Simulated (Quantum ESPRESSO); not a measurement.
Field gradients of Rb₂TiCl₆ from a PBE PAW density (pw.x of a modified build of Quantum ESPRESSO, JTH datasets) with the all-electron reconstruction of Petrilli and co-workers. The input of pw.x:

```
&CONTROL
  calculation = 'scf'
  prefix = 'x'
  pseudo_dir = './pseudo'
  outdir = './out'
  tprnfor = .true.
/
&SYSTEM
  ibrav = 0
  nat = 9
  ntyp = 3
  ecutwfc = 50
  ecutrho = 200
  occupations = 'fixed'
  nbnd = 40
/
&ELECTRONS
  conv_thr = 1e-11
/
ATOMIC_SPECIES
Rb 85.468 Rb.GGA_PBE-JTH.UPF
Ti 47.867 Ti.GGA_PBE-JTH.UPF
Cl 35.450 Cl.GGA_PBE-JTH.UPF
CELL_PARAMETERS angstrom
    0.000000000000     4.996440000000     4.996440000000
    4.996440000000     0.000000000000     4.996440000000
    4.996440000000     4.996440000000     0.000000000000
ATOMIC_POSITIONS crystal
Rb     0.250000000000     0.250000000000     0.250000000000
Rb     0.750000000000     0.750000000000     0.750000000000
Ti     0.000000000000     0.000000000000     0.000000000000
Cl     0.764700000000     0.764700000000     0.235300000000
Cl     0.235300000000     0.235300000000     0.764700000000
Cl     0.235300000000     0.764700000000     0.764700000000
Cl     0.764700000000     0.235300000000     0.235300000000
Cl     0.764700000000     0.235300000000     0.764700000000
Cl     0.235300000000     0.764700000000     0.235300000000
K_POINTS automatic
4 4 4 0 0 0
```
The cell comes from the Materials Project (a computed structure). It is Rb2TiCl6 in Fm-3m; whether this form has been observed was not checked. Stability against distortions was not tested. The run has no spin polarisation.

Vzz is the sum of three terms, each taken along its main axis: the smooth valence density, the ions (nucleus and frozen core) with the augmentation charges of all other spheres, and the all-electron minus smooth density in the atom's own sphere. The split hangs on the datasets.  Cores are frozen. Against all-electron runs on small test molecules, this scheme's |Vzz| missed by −3 to −9 % on Cl.

| site | smooth valence density | ions and other spheres | own sphere | Vzz (a.u.) |
|---|---|---|---|---|
| Cl (atoms 4, 5, 6, 7, 8, 9) | -0.077 | 0.129 | [?] | [?] |

Task: What belongs in the gaps?

Result: 
- Cl (atoms 4, 5, 6, 7, 8, 9), own sphere: 0.686
- Cl (atoms 4, 5, 6, 7, 8, 9), Vzz (a.u.): 0.738
